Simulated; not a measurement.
**Short convergence ladders for BaTiO₃ (P4mm, 5 atoms in the cell)**

```
CELL_PARAMETERS angstrom
      3.97005     0.00000     0.00000
      0.00000     3.97005     0.00000
      0.00000     0.00000     4.01980
ATOMIC_POSITIONS crystal
  Ba 0.00000 0.00000 0.01244
  Ti 0.50000 0.50000 0.51300
  O  0.50000 0.50000 0.97700
  O  0.00000 0.50000 0.48700
  O  0.50000 0.00000 0.48700
```

Base method: PBE (plane waves, PAW).

Base settings: basis.ecutwfc = 420 eV; kpoints.mp_grid.grid = 6 6 6; hamiltonian.xc = pbe; hamiltonian.pseudopotentials = {kind: paw} (the program's default PAW files); scf.occupations.method = fermi_dirac; scf.occupations.width = 0.02 eV.

The count of work is k-points × plane waves × bands × iterations; it is no time. Core times come from one kind of shared machine, to one figure; runs under 30 s give none.

**The cutoff for other potential files**

Level: DFT, PBE, plane waves, norm-conserving files (source: dft).

In this ladder: hamiltonian.pseudopotentials = {kind: nc, source: dft}.

The second cell is the first with its lattice scaled by 0.98.

The mesh stays at the base's, so the ladder's end is converged at best in this setting alone.

The first pressure column holds the program's estimate of the finite-basis (Pulay) stress, which hides part of the cutoff error; the other is without it.

| basis.ecutwfc | free energy less the last step's (meV/atom) | energy of the compressed cell less the first (meV/atom) | pressure (GPa) | pressure without the Pulay estimate (GPa) | largest difference of a force vector from the last step's (eV/Å) | count of work / last | core time / last (rough) |
|---|---|---|---|---|---|---|---|
| 560 eV | 4122.50 | 74.10 | 10.55 | -130.18 | 0.554 | 0.096 | – |
| 680 eV | 1565.80 | 63.32 | 7.24 | -72.87 | 0.746 | 0.13 | – |
| 870 eV | 222.22 | 53.09 | 5.44 | -13.91 | 0.082 | 0.21 | – |
| 1055 eV | 15.45 | 54.13 | 5.57 | 3.22 | 0.007 | 0.28 | 0.4 |
| 1240 eV | 0.92 | 53.92 | 5.54 | 5.49 | 0.000 | 0.35 | 0.3 |
| 1490 eV | 0.52 | 53.92 | 5.54 | 5.51 | 0.000 | 0.47 | 0.6 |
| 1860 eV | 0.27 | 53.92 | 5.54 | 5.53 | 0.000 | 0.65 | 0.7 |
| 2480 eV | 0.00 | 53.91 | 5.54 | 5.53 | 0.000 | 1.0 | 1 |

Coarsest basis.ecutwfc that holds the free energy within 2 meV/atom of the last step, with all finer ones: 1240 eV, at 0.35 of the last step's count of work and about 0.3 of the last step's time; the step before is off by 15 meV/atom.

Coarsest basis.ecutwfc that holds the pressure within 0.5 GPa of the last step, with all finer ones: 870 eV, at 0.21 of the last step's count of work; the step before is off by 1.7 GPa.

Coarsest basis.ecutwfc that holds the energy of the compressed cell less the first within 2 meV/atom of the last step, with all finer ones: 870 eV, at 0.21 of the last step's count of work; the step before is off by 9.4 meV/atom.

The energy difference between the two cells stays within 1 meV/atom of the last step's from 870 eV on, the total only from 1240 eV on: much of the error is common to both cells and cancels.

At the lowest cutoff the pressure without the Pulay estimate lies 136 GPa under the last step's, the usual sign of Pulay stress in an incomplete plane-wave basis.

**The relaxed cell against the cutoff**

On BaTiO3 (P4mm, 5 atoms in the cell): atoms on their sites.

In this ladder: relax = cell and atoms.

The mesh stays at the base's, so the ladder's end is converged at best in this setting alone.

```tsv
basis.ecutwfc	relaxed volume (Å³/atom)	relaxation steps	core time / last (rough)
250 eV	13.098	50	1
295 eV	13.423	40	0.9
355 eV	13.348	21	0.9
420 eV	13.348	14	0.5
505 eV	13.346	10	0.6
630 eV	13.348	10	0.6
840 eV	13.349	10	1
```

Coarsest basis.ecutwfc that holds the relaxed volume within 0.027 Å³/atom of the last step, with all finer ones: 355 eV; the step before is off by 0.074 Å³/atom.

At the lowest cutoff the cell relaxes to a volume 1.9 % smaller than at the highest. The program relaxes on a stress corrected for the finite basis.

On the base run: the starting cell has typed, rounded lattice constants, without a prior relaxation at this level. Its lattice was rescaled by up to half a per cent. One atom was moved a little off its site on purpose.

Keys are those of the program.
